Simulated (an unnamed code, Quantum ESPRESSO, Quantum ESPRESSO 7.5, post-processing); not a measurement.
# Ballistic transmission: C2 chain between two B chains

How well does the junction conduct in the ballistic limit? It is: C2 chain between two B chains.

Program: Quantum ESPRESSO 7.5. Level of theory: plane-wave DFT, LDA, GBRV ultrasoft pseudopotentials (cross-check by the unnamed code with PAW datasets). Results are calculated unless marked as measured.

This is a report of a sequence of runs, with most program output left out.

## (1) Starting point

The cell holds 14 atoms: 12 B and 2 C. Cell: a = 7.500 Å, b = 7.500 Å, c = 21.018 Å, α = 90.0°, β = 90.0°, γ = 90.0°. Regions: left lead, 6 atoms (6 B); channel, 2 atoms (2 C); right lead, 6 atoms (6 B). Vacuum lies along a and b. The structure is stacked along c, and the current runs across the ab planes.

## (2) Ground state

One periodic cell holds a stretch of lead, the junction and more lead; the atoms stay as built.

Input file scf.in:

```
&control
  prefix = 'scf'
  outdir = './out'
  pseudo_dir = './pseudo'
  calculation = 'scf'
  tprnfor = .true.
/
&system
  ibrav = 0
  nat = 14
  ntyp = 2
  ecutwfc = 34
  ecutrho = 170
  occupations = 'smearing'
  smearing = 'mv'
  degauss = 0.01
/
&electrons
  conv_thr = 1e-07
  mixing_beta = 0.25
  electron_maxstep = 120
  mixing_mode = 'local-TF'
/
ATOMIC_SPECIES
  B   10.8100  b_lda_v1.4.uspp.F.UPF
  C   12.0110  c_lda_v1.2.uspp.F.UPF
CELL_PARAMETERS angstrom
  7.50000000000000 0.00000000000000 0.00000000000000
  0.00000000000000 7.50000000000000 0.00000000000000
  0.00000000000000 0.00000000000000 21.01820000000000
ATOMIC_POSITIONS crystal
  B   0.500000000000 0.500000000000 0.000000000000
  B   0.500000000000 0.500000000000 0.073745610947
  B   0.500000000000 0.500000000000 0.147491221893
  B   0.500000000000 0.500000000000 0.221236832840
  B   0.500000000000 0.500000000000 0.294982443787
  B   0.500000000000 0.500000000000 0.368728054734
  C   0.500000000000 0.500000000000 0.433866839216
  C   0.500000000000 0.500000000000 0.492387549838
  B   0.500000000000 0.500000000000 0.557526334320
  B   0.500000000000 0.500000000000 0.631271945266
  B   0.500000000000 0.500000000000 0.705017556213
  B   0.500000000000 0.500000000000 0.778763167160
  B   0.500000000000 0.500000000000 0.852508778107
  B   0.500000000000 0.500000000000 0.926254389053
K_POINTS automatic
  1 1 3 0 0 0
```

Run with:

```console
> OMP_NUM_THREADS=1 mpirun -n 2 pw.x -nk 1 -in scf.in > scf.out
```

Hardware: 2 MPI ranks of Arm Neoverse V1, shared host.

Numbers from this step:

* free energy: -1329.6080 eV
* Fermi energy: -4.646 eV

The run needed 26 iterations to bring the estimated error under 1e-07 Ry; the largest force on any atom, held or free, is 2.04 eV/Å.

## (3) Transmission with pwcond.x

prefixt takes both regions from one run: the lead from 0 to bdl, the scattering region from bdl to bds (units of alat). ikind = 1 puts the same lead on both sides. The program's T_tot counts both spins in a run without spin; the tables below give T per spin.

Input file cond.in:

```
&inputcond
  outdir = './out'
  prefixt = 'scf'
  tran_file = 'cond.dat'
  bdl = 0.6200000000
  bds = 2.8024266667
  ikind = 1
  ewind = 4.0
  epsproj = 1e-05
  nz1 = 7
  energy0 = 2.0
  denergy = -0.1
/
1
  0.00000000 0.00000000 1.00000000
41
```

Run with:

```console
> OMP_NUM_THREADS=1 mpirun -n 2 pwcond.x -in cond.in > cond.out
```

Read from the output:

```
lead channels at the Fermi level, one spin : 2
transmission at the Fermi level, one spin  : 1.995
conductance                                : 1.995 G₀
```

Per spin. Open channels against energy, zero at the Fermi level:

energy (eV), open channels and a bar:
```
    -2.00       0.00 
    -1.90       0.00 
    -1.80       0.00 
    -1.70       0.00 
    -1.60       0.00 
    -1.50       0.00 
    -1.40       0.00 
    -1.20       0.00 
    -1.10       0.00 
    -1.00       0.00 
    -0.90       2.00 ##############################
    -0.80       2.00 ##############################
    -0.70       2.00 ##############################
    -0.60       2.00 ##############################
    -0.50       2.00 ##############################
    -0.40       2.00 ##############################
    -0.30       2.00 ##############################
    -0.20       2.00 ##############################
    -0.10       2.00 ##############################
     0.00       2.00 ##############################
     0.10       2.00 ##############################
     0.20       2.00 ##############################
     0.30       2.00 ##############################
     0.40       2.00 ##############################
     0.50       2.00 ##############################
     0.60       2.00 ##############################
     0.70       0.00 
     0.80       2.00 ##############################
     0.90       2.00 ##############################
     1.00       2.00 ##############################
     1.10       2.00 ##############################
     1.20       2.00 ##############################
     1.40       2.00 ##############################
     1.50       2.00 ##############################
     1.60       2.00 ##############################
     1.70       2.00 ##############################
     1.80       2.00 ##############################
     1.90       2.00 ##############################
     2.00       2.00 ##############################
```

Per spin. The transmission by energy, zero at the Fermi level:

```tsv
energy (eV)	transmission
-2.00	0
-1.90	0
-1.70	0
-1.60	0
-1.40	0
-1.30	0
-1.20	0
-1.00	0
-0.90	1.37
-0.80	1.76
-0.60	1.91
-0.50	1.94
-0.30	1.97
-0.20	1.98
-0.10	1.99
0.00	2.00
0.10	2.00
0.20	2.00
0.30	2.00
0.50	2.00
0.60	2.00
0.80	2.00
0.90	2.00
1.00	2.00
1.20	1.99
1.30	1.99
1.40	1.99
1.60	1.99
1.70	1.98
1.90	1.98
2.00	1.97
```

At no point does T exceed the number of channels. That doesn't clear the run: at some energies its lead has fewer channels than the second code's.

## (4) The open system, with epsproj = 0.01

A sensitivity test on the input.

cond.w.in, as its differences from the input of step 3:

```diff
@@ -3,3 +3,3 @@
   prefixt = 'scf'
-  tran_file = 'cond.dat'
+  tran_file = 'cond.w.dat'
   bdl = 0.6200000000
@@ -8,3 +8,3 @@
   ewind = 4.0
-  epsproj = 1e-05
+  epsproj = 0.01
   nz1 = 7
```

Run with:

```console
> OMP_NUM_THREADS=1 mpirun -n 2 pwcond.x -in cond.w.in > cond.w.out
```

The changed values were drawn from a wide range, not chosen for quality; the comparison shows what they did here together.

Beside the run it was changed from:

```tsv
quantity	this run	unchanged run	difference
transmission at the Fermi level, one spin	1.992	1.995	-0.0030
lead channels at the Fermi level, one spin	2	2	0
```

Over all energies T moves by up to 2.0, at 0.7 eV, where the two runs count unlike lead channels.

The physical values in this table move by up to 0.15 %.

## (5) The open system, with nenergy = 0

One more run, with a changed input.

cond.bad.in, as its differences from the input of step 3:

```diff
@@ -3,3 +3,3 @@
   prefixt = 'scf'
-  tran_file = 'cond.dat'
+  tran_file = 'cond.bad.dat'
   bdl = 0.6200000000
@@ -15,2 +15,2 @@
   0.00000000 0.00000000 1.00000000
-41
+0
```

Run with:

```console
> OMP_NUM_THREADS=1 mpirun -n 2 pwcond.x -in cond.bad.in > cond.bad.out
```

The run finished, but its numbers are not taken as the system's. The fault: no energies.

## (6) The same in the unnamed code

A second code with its own PAW datasets, on the same atoms.

Level of this step: plane-wave DFT, LDA, unnamed-code PAW (unnamed code).

Input file input.yaml:

```yaml
crystal:
  lattice:
    - [7.5, 0.0, 0.0]
    - [0.0, 7.5, 0.0]
    - [0.0, 0.0, 21.0182]
  atoms:
    - { symbol: B, position: [0.5, 0.5, 0.0] }
    - { symbol: B, position: [0.5, 0.5, 0.0737456109] }
    - { symbol: B, position: [0.5, 0.5, 0.1474912219] }
    - { symbol: B, position: [0.5, 0.5, 0.2212368328] }
    - { symbol: B, position: [0.5, 0.5, 0.2949824438] }
    - { symbol: B, position: [0.5, 0.5, 0.3687280547] }
    - { symbol: C, position: [0.5, 0.5, 0.4338668392] }
    - { symbol: C, position: [0.5, 0.5, 0.4923875498] }
    - { symbol: B, position: [0.5, 0.5, 0.5575263343] }
    - { symbol: B, position: [0.5, 0.5, 0.6312719453] }
    - { symbol: B, position: [0.5, 0.5, 0.7050175562] }
    - { symbol: B, position: [0.5, 0.5, 0.7787631672] }
    - { symbol: B, position: [0.5, 0.5, 0.8525087781] }
    - { symbol: B, position: [0.5, 0.5, 0.9262543891] }
kpoints:
  mp_grid: { grid: [1, 1, 4] }
hamiltonian:
  xc: lda
scf:
  occupations: { method: fermi_dirac, width: 0.1 }
  convergence: { dr2_threshold: 1.0e-08 }
output:
  transmission:
    leads: [[0, 1]]
    e_range: [-2.0, 2.0]
    de: 0.05
    kmesh: [1, 1]
    reduced_basis: true
  write_potential: true
  write_density: true
  volumetric_format: npy
  elf: true
```

Run with:

```console
> dft run input.yaml --threads 2 --pin off --max-ram 4096MiB --backend cpu --events-out ev --progress --plain --runs-dir out
```

Run time: 22 s. Hardware: 2 threads; peak memory 1 GiB; 42 s of CPU time.

This step gave:

```
free energy                                  : -2257.1954 eV
energy at zero smearing                      : -2257.0803 eV
smearing term TS                             : 0.2303 eV
Fermi energy                                 : -4.651 eV
symmetry operations                          : 16
transmission at the Fermi level, one spin    : 1.992
step of the lead's Hamiltonian over a period : 13.1 meV
```

Per spin. Table of transmission by energy, zero at the Fermi level:

energy (eV), transmission and a bar:
```
   -2.000       0.00 
   -1.800       0.00 
   -1.600       0.00 
   -1.400       0.00 
   -1.200       0.00 
   -1.000       0.00 
   -0.800       1.73 ##########################
   -0.600       1.90 ############################
   -0.400       1.96 #############################
   -0.200       1.98 ##############################
    0.000       1.99 ##############################
    0.200       2.00 ##############################
    0.400       2.00 ##############################
    0.600       2.00 ##############################
    0.800       2.00 ##############################
    1.000       2.00 ##############################
    1.200       2.00 ##############################
    1.400       1.99 ##############################
    1.600       1.99 ##############################
    1.800       1.98 ##############################
    2.000       1.97 ##############################
```

Per spin. Open channels against energy, zero at the Fermi level:

```tsv
energy (eV)	open channels
-2.00	0
-1.90	0
-1.80	0
-1.70	0
-1.55	0
-1.45	0
-1.35	0
-1.25	0
-1.15	0
-1.05	0
-0.90	2
-0.80	2
-0.70	2
-0.60	2
-0.50	2
-0.40	2
-0.25	2
-0.15	2
-0.05	2
0.00	2
0.05	2
0.15	2
0.25	2
0.40	2
0.50	2
0.60	2
0.70	2
0.80	2
0.90	2
1.05	2
1.15	2
1.25	2
1.35	2
1.45	2
1.55	2
1.70	2
1.80	2
1.90	2
2.00	2
```

Valence density in the ca plane at fractional y = 0.500, with atoms of B and C within 0.2 Å of it. It is the smooth field of the valence electrons, not physical close to the nuclei.

Values in e/Å³, 11 rows by 16 columns, each cell a mean:
```
0.0 0.0 0.0 0.0 0.0 0.0 0.0 0.0 0.0 0.0 0.0 0.0 0.0 0.0 0.0 0.0
0.0 0.0 0.0 0.0 0.0 0.0 0.0 0.0 0.0 0.0 0.0 0.0 0.0 0.0 0.0 0.0
0.0 0.0 0.0 0.0 0.0 0.0 0.0 0.0 0.0 0.0 0.0 0.0 0.0 0.0 0.0 0.0
0.1 0.1 0.1 0.1 0.1 0.1 0.1 0.1 0.1 0.1 0.1 0.1 0.1 0.1 0.1 0.1
0.6 0.5 0.5 0.6 0.5 0.6 0.6 0.5 0.9 1.1 0.9 0.5 0.6 0.5 0.5 0.6
1.1 0.8 0.8 1.1 0.7 0.9 1.0 0.8 1.8 2.3 1.8 0.8 1.0 0.9 0.7 1.1
0.4 0.4 0.4 0.4 0.3 0.4 0.4 0.4 0.6 0.6 0.6 0.4 0.4 0.4 0.4 0.4
0.1 0.1 0.1 0.1 0.1 0.1 0.1 0.1 0.1 0.1 0.1 0.1 0.1 0.1 0.1 0.1
0.0 0.0 0.0 0.0 0.0 0.0 0.0 0.0 0.0 0.0 0.0 0.0 0.0 0.0 0.0 0.0
0.0 0.0 0.0 0.0 0.0 0.0 0.0 0.0 0.0 0.0 0.0 0.0 0.0 0.0 0.0 0.0
0.0 0.0 0.0 0.0 0.0 0.0 0.0 0.0 0.0 0.0 0.0 0.0 0.0 0.0 0.0 0.0
```
Columns run along c (16.0 Å, from fractional 0.02 to 0.78 of the cell), rows up along a (7.5 Å). Atoms in or near the plane, at fractional coordinates: B at (0.07, 0.50), B at (0.15, 0.50), B at (0.22, 0.50), B at (0.29, 0.50), B at (0.37, 0.50), C at (0.43, 0.50), C at (0.49, 0.50), B at (0.56, 0.50), B at (0.63, 0.50), B at (0.71, 0.50), B at (0.78, 0.50).

Electrostatic potential energy in the ca plane at fractional y = 0.500, with atoms of B and C within 0.2 Å of it. With pseudopotentials it is smooth inside the atoms' cores, unlike the true potential.

Ten even steps from '0' (-59 eV) to '9' (1 eV), each cell a mean:
```
99999999999999999999999999999999999999999999
99999999999999999999999999999999999999999999
99999999999999999999999999999999999999999999
99999999999999999999999999999999999999999999
99999999999999999999999999999999999999999999
99999999999999999999999999999999999999999999
99999999999999999999999999999999999999999999
89888988899888988898889888888888898888988898
67425863477336742575247424623652476336742575
36101620054003510262004000200320063004500261
46202740165104620373015202301530165115610373
88767876688668876787678767866876788668876787
99999999999999999999999999999999999999999999
99999999999999999999999999999999999999999999
99999999999999999999999999999999999999999999
99999999999999999999999999999999999999999999
99999999999999999999999999999999999999999999
99999999999999999999999999999999999999999999
99999999999999999999999999999999999999999999
99999999999999999999999999999999999999999999
```
Columns run along c (16.0 Å, from fractional 0.02 to 0.78 of the cell; values clipped at the 3rd and 97th percentile), rows up along a (7.5 Å). Atoms in or near the plane, at fractional coordinates: B at (0.07, 0.50), B at (0.15, 0.50), B at (0.22, 0.50), B at (0.29, 0.50), B at (0.37, 0.50), C at (0.43, 0.50), C at (0.49, 0.50), B at (0.56, 0.50), B at (0.63, 0.50), B at (0.71, 0.50), B at (0.78, 0.50).

The unnamed code finds T = 1.99 against pwcond's 2.00.

## (7) All levels side by side

All levels:

```tsv
step	T at the Fermi level (per spin)	conductance (G0)	r.m.s. T(E) from the first	CPU time of the step (s)	peak memory (GiB)
unnamed code	1.992	-	0	41.59	1.036
pwcond	1.995	1.995	0.3129	-	-
pwcond, changed setting	1.992	1.992	0.1189	-	-
```

Per spin. Table of transmission by energy, zero at the Fermi level:

```tsv
energy (eV)	unnamed code	pwcond	pwcond, changed setting
-2.00	0	0	0
-1.90	0	0	0
-1.70	0	0	0
-1.60	0	0	0
-1.40	0	0	0
-1.30	0	0	0
-1.20	0	0	0
-1.00	0	0	0
-0.90	1.48	1.37	0.727
-0.80	1.73	1.76	1.65
-0.60	1.90	1.91	1.88
-0.50	1.94	1.94	1.92
-0.30	1.98	1.97	1.96
-0.20	1.98	1.98	1.98
-0.10	1.99	1.99	1.99
0.00	1.99	2.00	1.99
0.10	1.99	2.00	2.00
0.20	2.00	2.00	2.00
0.30	2.00	2.00	2.00
0.50	2.00	2.00	2.00
0.60	2.00	2.00	2.00
0.80	2.00	2.00	2.00
0.90	2.00	2.00	2.00
1.00	2.00	2.00	2.00
1.20	2.00	1.99	2.00
1.30	1.99	1.99	1.99
1.40	1.99	1.99	1.99
1.60	1.99	1.99	1.99
1.70	1.98	1.98	1.99
1.90	1.98	1.98	1.98
2.00	1.97	1.97	1.98
```

## (8) Worked from the printed numbers

G = 2 × 77.48 µS = 155 µS a cell, a resistance of 6.47 kΩ.

## (9) What came out

```yaml
conductance_from_t_at_the_fermi_level_a_cell: 2.00 G₀
lead_channels_per_spin: 2.00
the_same_conductance_by_dft: 1.99 G₀
```

**Reading.** The junction conducts 2.00 G₀ a cell at the Fermi level (LDA, GBRV ultrasoft). At the Fermi level the junction passes 100 % of what the leads offer, nearly all. At the Fermi level pwcond and the unnamed code differ by 0.16 %, a close match. Away from the Fermi level the two curves part, by 0.31 in r.m.s. Over -2 to 2 eV, T lies between 0 and 2.0 per spin. pwcond's lead, cut out of the junction cell, has fewer channels than the unnamed code's near 0.7 eV, so its T is in doubt there. The geometry is as built, not relaxed, and the leads are short.

[Logs are printed without paths, hosts, clocks, repeated set-up lines and the standing remarks that a program may print on its own settings, such as how far it seeks lower states.]

[Hosts, paths, dates, database ids (printed as entryN), source tags and the programs' standing remarks are cut or masked in the printed files.]

[Maps of the electrostatic potential energy from the unnamed code leave out the sawtooth potential of an applied field or a dipole correction, so their vacuum need not be flat; planar profiles and work functions include it.]
